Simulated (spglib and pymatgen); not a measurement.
# CrCu(PSe3)2 in C2

Space group C2 (No. 5); a = 6.2565 Å, b = 10.8289 Å, c = 7.1631 Å, α = γ = 90.00°, β = 106.33°

```
atom  site  symmetry       x       y       z
----  ----  --------  ------  ------  ------
Cr      2a         2  0.0000  0.3329  0.0000
Cu      2a         2  0.0000  0.6704  0.0000
P       4c         1  0.0521  0.9995  0.1614
Se      4c         1  0.2384  0.3307  0.7617
Se      4c         1  0.2375  0.1764  0.2386
Se      4c         1  0.2304  0.4918  0.2381
```

Problem. Do the factor-group analysis of the Γ-point phonons.

Solution. Point group 2, 10 atoms in the primitive cell, 30 modes. Γ = 14A + 16B. Acoustic: A + 2B. IR active: 13A + 14B. Raman active: 13A + 14B. Silent: none. (Labels as in phonopy's character tables, standard setting.)

Structure: Materials Project mp-1226296, relaxed with DFT. By spglib and pymatgen, symprec 0.01 Å.
